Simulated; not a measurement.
We look at the formation energy of the neutral Sn_i in SnS2 (CdI2 type, P-3m1). Reaction: Sn (white tin) + 24 SnS2 (CdI2 type) → cell A.

Cell A: a supercell of 72 sites of SnS2 (CdI2 type, P-3m1) with Sn off the lattice sites (6 S at 2.66–2.68 Å); partly filled levels (a metallic host or states in the gap) with PBE; spin state with PBE: run without spin, k-point mesh 2×2×2.
```xyz
73
Lattice="11.0072 0.0000 0.0000 0.0000 12.7101 0.0000 0.0000 0.0000 11.6248" Properties=species:S:1:pos:R:3 pbc="T T T"
Sn    -0.0475     0.0261    -0.1346
S      0.0153     2.1145     1.4019
S      1.8118     1.0536     4.4991
Sn     1.7865     3.2215    -0.1183
S      1.8449     5.2675     1.4730
S      0.0279     4.1975     4.3211
Sn    -0.0475    -0.0261     5.9470
S     -0.0375     2.1654     7.3379
S      1.7437     1.1260     9.9559
Sn     1.8267     3.2346     5.9144
S      1.8290     5.3390     7.3239
S     -0.0372     4.2824    10.0931
Sn    -0.0087     6.3685     0.0338
S      0.0279     8.5126     1.4913
S      1.8449     7.4426     4.3394
Sn     1.8267     9.4755    -0.1020
S      1.8118    11.6564     1.3133
S      0.0153    10.5955     4.4105
Sn    -0.0087     6.3415     5.7787
S     -0.0372     8.4277     7.3442
S      1.8290     7.3711    10.1133
Sn     1.7865     9.4885     5.9307
S      1.7437    11.5840     7.4814
S     -0.0375    10.5447    10.0993
Sn     3.6691     0.0032    -0.4555
S      3.6691     2.1522     1.3170
S      5.5263     1.0536     4.4991
Sn     5.5516     3.2215    -0.1183
S      5.4933     5.2675     1.4730
S      3.6691     4.1939     4.3799
Sn     3.6691    -0.0032     6.2680
S      3.6691     2.2427     7.4601
S      5.5944     1.1260     9.9559
Sn     5.5114     3.2346     5.9144
S      5.5092     5.3390     7.3239
S      3.6691     4.2855    10.0861
Sn     3.6691     6.3516     0.0080
S      3.6691     8.5162     1.4325
S      5.4933     7.4426     4.3394
Sn     5.5114     9.4755    -0.1020
S      5.5263    11.6564     1.3133
S      3.6691    10.5579     4.4955
Sn     3.6691     6.3585     5.8045
S      3.6691     8.4245     7.3511
S      5.5092     7.3711    10.1133
Sn     5.5516     9.4885     5.9307
S      5.5944    11.5840     7.4814
S      3.6691    10.4673     9.9772
Sn     7.3856     0.0261    -0.1346
S      7.3229     2.1145     1.4019
S      9.1727     1.0153     4.3826
Sn     9.1727     3.2039    -0.0266
S      9.1727     5.2750     1.5088
S      7.3103     4.1975     4.3211
Sn     7.3856    -0.0261     5.9470
S      7.3756     2.1654     7.3379
S      9.1727     1.1151    10.0279
Sn     9.1727     3.1777     5.7814
S      9.1727     5.2858     7.2657
S      7.3753     4.2824    10.0931
Sn     7.3468     6.3685     0.0338
S      7.3103     8.5126     1.4913
S      9.1727     7.4351     4.3036
Sn     9.1727     9.5324     0.0310
S      9.1727    11.6947     1.4298
S      7.3229    10.5955     4.4105
Sn     7.3468     6.3415     5.7787
S      7.3753     8.4277     7.3442
S      9.1727     7.4242    10.1715
Sn     9.1727     9.5061     5.8390
S      9.1727    11.5950     7.4094
S      7.3756    10.5447    10.0993
Sn     3.6691    12.7101     2.9062
```

Reference: Sn (white tin, I4₁/amd), 2 atoms in the cell, k-point mesh 22×22×22 on the run's own vectors. Conventional cell: a = b = 5.8626 Å, c = 3.1683 Å, α = β = γ = 90.00°.

Reference: SnS2 (CdI2 type, P-3m1), 72 atoms in the cell, the relaxed perfect crystal repeated, atoms not moved again, k-point mesh 2×2×2 on the run's own vectors.

All numbers come from an electronic-structure code, plane waves with PAW, the program's default PAW set, cutoff 420 eV, 500 eV for r2SCAN. The structures are at rest with PBE+D3(BJ), within the held lattices; other levels are single points on them. Neutral cells; Fermi-Dirac smearing of at most 0.10 eV in the solids, energies taken to zero width. The lattices are those relaxed with PBE+D3(BJ), so at other levels the solids can be strained, which adds to the spread. Larger cells are relaxed from a start prepared with the learned potential CHGNet, on a coarser mesh till forces fall under 0.03 eV/Å, which some starts already meet. A dispersion term (D3(BJ), or D4 for r2SCAN) was computed beside these levels and is taken off wherever the name lacks it. The PAW files were made for PBE and serve at the other functionals too. Space groups of crystals are read within 0.01 Å. No zero-point or thermal terms. Cells are local rest points, mostly with their start's symmetry. The runs are scalar-relativistic, without spin-orbit coupling. Values are for these cell sizes. Mesh and cell size may move defect energies by 0.1 eV or more. The value holds for the reservoirs listed; other chemical potentials shift it. Cell A has symmetry P2/m within 0.02 Å and got no random move, so less symmetric positions, which may lie lower, weren't tried.

Question: Estimate the value that PBE returns for this input.

Answer: 1.38 eV, for Sn (white tin) + 24 SnS2 (CdI2 type) → cell A.

Question: How does the value move with the functional?

Answer: 
| Method | value (eV) | less PBE |
|---|---|---|
| PBE+D3(BJ) | 0.92 | -0.46 |
| r2SCAN | 1.83 | 0.45 |

The levels shown span 0.91 eV, from PBE+D3(BJ) (0.92) to r2SCAN (1.83).
